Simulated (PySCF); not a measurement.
C7H11O2, doublet, geometry from GFN2-xTB; M062X/STO-3G run with PySCF.

Here is a job for PySCF.
```python
from pyscf import gto, scf, dft

mol = gto.M(
    atom='''
C    -2.169521   -0.963712    0.075695
C    -1.254400    0.272222    0.182964
C    -1.543277    1.003343    1.508990
C    -1.582991    1.219109   -0.972531
C     0.185263   -0.165185    0.153116
O     0.639580   -1.021800    1.136986
C     1.134834    0.216234   -0.804532
C     2.399378   -0.179818   -0.823371
O     3.523179   -0.503356   -0.879609
H    -3.213380   -0.659103    0.098428
H    -1.981305   -1.488506   -0.858196
H    -2.005723   -1.661060    0.895432
H    -0.906930    1.880847    1.598645
H    -1.363688    0.364463    2.371981
H    -2.582271    1.323462    1.540239
H    -1.423684    0.732503   -1.931595
H    -0.975879    2.119554   -0.921868
H    -2.628438    1.513992   -0.914158
H    -0.083618   -1.220813    1.740401
H     0.847123    0.882749   -1.600307
''',
    basis='sto-3g',
    charge=0,
    spin=1,
    verbose=4,
)

mf = dft.UKS(mol)
mf.xc = 'm062x'
mf.diis = False
mf.damp = 0.6
mf.diis_start_cycle = 200
mf.max_cycle = 150
mf.kernel()
mf.analyze()
```

### Question
Write the output that PySCF gives for this input, abridged.

### Answer

```
PySCF version 2.14.0

[INPUT] verbose = 4
[INPUT] num. atoms = 20
[INPUT] num. electrons = 69
[INPUT] charge = 0
[INPUT] spin (= nelec alpha-beta = 2S) = 1
[INPUT] symmetry False subgroup None
[INPUT] Mole.unit = angstrom
[INPUT] Symbol           X                Y                Z      unit          X                Y                Z       unit  Magmom
[...]
nuclear repulsion = 448.301716708726
number of shells = 38
number of NR pGTOs = 168
number of NR cGTOs = 56
basis = sto-3g
ecp = {}

******** <class 'pyscf.dft.uks.UKS'> ********
method = UKS
initial guess = minao
damping factor = 0.6
level_shift factor = 0
DIIS disabled
SCF conv_tol = 1e-09
SCF conv_tol_grad = None
SCF max_cycles = 150
direct_scf = True
direct_scf_tol = 1e-13
number electrons alpha = 35  beta = 34
XC library pyscf.dft.libxc version 7.1.2
    S. Lehtola, C. Steigemann, M. J. T. Oliveira, and M. A. L. Marques,  SoftwareX 7, 1–5 (2018)
XC functionals = m062x
    Y. Zhao and D. G. Truhlar,  Theor. Chem. Acc. 120, 215 (2008)
    Y. Zhao and D. G. Truhlar,  Theor. Chem. Acc. 120, 215 (2008)
radial grids:
    Treutler-Ahlrichs [JCP 102, 346 (1995); DOI:10.1063/1.469408] (M4) radial grids

becke partition: Becke, JCP 88, 2547 (1988); DOI:10.1063/1.454033
pruning grids: <function nwchem_prune>
grids dens level: 3
symmetrized grids: False
atomic radii adjust function: <function treutler_atomic_radii_adjust>
small_rho_cutoff = 0
Set gradient conv threshold to 3.16228e-05
tot grids = 234880
init E= -420.093779749937

cycle= 1 E= -418.148338374872  delta_E= 1.95  |g|= 0.486  |ddm|= 4.09
cycle= 2 E= -418.293737891666  delta_E= -0.145  |g|= 0.143  |ddm|= 0.507
cycle= 3 E= -418.306312056248  delta_E= -0.0126  |g|= 0.0741  |ddm|= 0.141
cycle= 4 E= -418.30988479641  delta_E= -0.00357  |g|= 0.0467  |ddm|= 0.0699
cycle= 5 E= -418.311369069588  delta_E= -0.00148  |g|= 0.0313  |ddm|= 0.0444
cycle= 6 E= -418.312075871611  delta_E= -0.000707  |g|= 0.0216  |ddm|= 0.0303
cycle= 7 E= -418.31243590043  delta_E= -0.00036  |g|= 0.0153  |ddm|= 0.0215
cycle= 8 E= -418.312628503496  delta_E= -0.000193  |g|= 0.011  |ddm|= 0.0156
cycle= 9 E= -418.312735887651  delta_E= -0.000107  |g|= 0.00815  |ddm|= 0.0116
cycle= 10 E= -418.312797922143  delta_E= -6.2e-05  |g|= 0.00613  |ddm|= 0.00879
cycle= 11 E= -418.312834846231  delta_E= -3.69e-05  |g|= 0.0047  |ddm|= 0.00675
cycle= 12 E= -418.312857370922  delta_E= -2.25e-05  |g|= 0.00365  |ddm|= 0.00526
cycle= 13 E= -418.312871386979  delta_E= -1.4e-05  |g|= 0.00287  |ddm|= 0.00413
cycle= 14 E= -418.312880248339  delta_E= -8.86e-06  |g|= 0.00228  |ddm|= 0.00328
cycle= 15 E= -418.312885922932  delta_E= -5.67e-06  |g|= 0.00182  |ddm|= 0.00262
cycle= 16 E= -418.312889595016  delta_E= -3.67e-06  |g|= 0.00147  |ddm|= 0.0021
cycle= 17 E= -418.312891992173  delta_E= -2.4e-06  |g|= 0.00119  |ddm|= 0.0017
cycle= 18 E= -418.31289356893  delta_E= -1.58e-06  |g|= 0.000963  |ddm|= 0.00137
cycle= 19 E= -418.312894613077  delta_E= -1.04e-06  |g|= 0.000785  |ddm|= 0.00112
cycle= 20 E= -418.312895308817  delta_E= -6.96e-07  |g|= 0.000641  |ddm|= 0.000911
cycle= 21 E= -418.312895775119  delta_E= -4.66e-07  |g|= 0.000525  |ddm|= 0.000746
cycle= 22 E= -418.312896089408  delta_E= -3.14e-07  |g|= 0.000431  |ddm|= 0.000612
cycle= 23 E= -418.312896302401  delta_E= -2.13e-07  |g|= 0.000355  |ddm|= 0.000504
cycle= 24 E= -418.312896447517  delta_E= -1.45e-07  |g|= 0.000293  |ddm|= 0.000416
cycle= 25 E= -418.31289654692  delta_E= -9.94e-08  |g|= 0.000243  |ddm|= 0.000345
cycle= 26 E= -418.312896615359  delta_E= -6.84e-08  |g|= 0.000201  |ddm|= 0.000286
cycle= 27 E= -418.312896662727  delta_E= -4.74e-08  |g|= 0.000167  |ddm|= 0.000238
cycle= 28 E= -418.31289669567  delta_E= -3.29e-08  |g|= 0.000139  |ddm|= 0.000199
cycle= 29 E= -418.312896718698  delta_E= -2.3e-08  |g|= 0.000116  |ddm|= 0.000167
cycle= 30 E= -418.31289673487  delta_E= -1.62e-08  |g|= 9.73e-05  |ddm|= 0.00014
cycle= 31 E= -418.31289674628  delta_E= -1.14e-08  |g|= 8.16e-05  |ddm|= 0.000118
[...]
converged SCF energy = -418.312896774049  <S^2> = 0.77957324  2S+1 = 2.0293578
Total Energy =                        -418.312896774049307
[...]
spin_pop of  1 C 2s       -0.00592
spin_pop of  1 C 2px      -0.02025
spin_pop of  1 C 2py      -0.00677
spin_pop of  1 C 2pz      -0.00414
spin_pop of  2 C 1s        0.00000
spin_pop of  2 C 2s        0.00498
spin_pop of  2 C 2px       0.00154
spin_pop of  2 C 2py       0.00339
spin_pop of  2 C 2pz       0.01276
spin_pop of  3 C 1s        0.00000
spin_pop of  3 C 2s        0.00024
spin_pop of  3 C 2px       0.00036
spin_pop of  3 C 2py       0.00046
spin_pop of  3 C 2pz       0.00054
spin_pop of  4 C 1s       -0.00000
spin_pop of  4 C 2s        0.02757
spin_pop of  4 C 2px       0.05575
spin_pop of  4 C 2py       0.34489
spin_pop of  4 C 2pz       0.18879
spin_pop of  5 O 1s       -0.00000
spin_pop of  5 O 2s        0.00259
spin_pop of  5 O 2px       0.00614
spin_pop of  5 O 2py       0.07619
spin_pop of  5 O 2pz       0.03702
spin_pop of  6 C 1s        0.00000
spin_pop of  6 C 2s       -0.01540
spin_pop of  6 C 2px      -0.02609
spin_pop of  6 C 2py      -0.09328
spin_pop of  6 C 2pz      -0.05616
spin_pop of  7 C 1s       -0.00000
spin_pop of  7 C 2s        0.01264
spin_pop of  7 C 2px       0.02112
spin_pop of  7 C 2py       0.16221
spin_pop of  7 C 2pz       0.09239
spin_pop of  8 O 1s       -0.00000
spin_pop of  8 O 2s        0.00203
spin_pop of  8 O 2px       0.00681
spin_pop of  8 O 2py       0.10191
spin_pop of  8 O 2pz       0.04543
spin_pop of  9 H 1s        0.00076
spin_pop of  10 H 1s       -0.00116
spin_pop of  11 H 1s       -0.00084
spin_pop of  12 H 1s       -0.00116
spin_pop of  13 H 1s       -0.00083
spin_pop of  14 H 1s        0.00070
spin_pop of  15 H 1s       -0.00023
spin_pop of  16 H 1s       -0.00024
spin_pop of  17 H 1s       -0.00069
spin_pop of  18 H 1s       -0.00527
spin_pop of  19 H 1s        0.00620
 ** Mulliken Spin Density (per atom)  **
spin density of  0 C =      0.02303
spin density of  1 C =     -0.03709
spin density of  2 C =      0.02267
spin density of  3 C =      0.00161
spin density of  4 C =      0.61700
spin density of  5 O =      0.12194
spin density of  6 C =     -0.19093
spin density of  7 C =      0.28835
spin density of  8 O =      0.15619
spin density of  9 H =      0.00076
spin density of  10 H =     -0.00116
spin density of  11 H =     -0.00084
spin density of  12 H =     -0.00116
spin density of  13 H =     -0.00083
spin density of  14 H =      0.00070
spin density of  15 H =     -0.00023
spin density of  16 H =     -0.00024
spin density of  17 H =     -0.00069
spin density of  18 H =     -0.00527
spin density of  19 H =      0.00620
 ** Mulliken pop alpha/beta on meta-lowdin orthogonal AOs **
 ** Mulliken pop       alpha | beta **
In total            35.00000 | 34.00000
 ** Mulliken atomic charges   ( Nelec_alpha | Nelec_beta ) **
charge of  0C =     -0.13528  (     3.07915      3.05613 )
charge of  1C =      0.03822  (     2.96235      2.99943 )
charge of  2C =     -0.13531  (     3.07899      3.05632 )
charge of  3C =     -0.12968  (     3.06564      3.06404 )
charge of  4C =      0.01239  (     3.30230      2.68530 )
charge of  5O =     -0.16113  (     4.14154      4.01959 )
charge of  6C =     -0.18106  (     2.99506      3.18599 )
charge of  7C =      0.11941  (     3.08447      2.79612 )
charge of  8O =     -0.03854  (     4.09736      3.94118 )
charge of  9H =      0.04337  (     0.47869      0.47793 )
charge of  10H =      0.04621  (     0.47632      0.47748 )
charge of  11H =      0.03492  (     0.48212      0.48296 )
charge of  12H =      0.04628  (     0.47628      0.47744 )
charge of  13H =      0.03481  (     0.48218      0.48301 )
charge of  14H =      0.04348  (     0.47861      0.47791 )
charge of  15H =      0.04475  (     0.47751      0.47774 )
charge of  16H =      0.04476  (     0.47750      0.47774 )
charge of  17H =      0.04342  (     0.47794      0.47863 )
charge of  18H =      0.15763  (     0.41855      0.42382 )
charge of  19H =      0.07137  (     0.46742      0.46122 )
Dipole moment(X, Y, Z, Debye): -2.26223,  0.50035,  0.32200
```
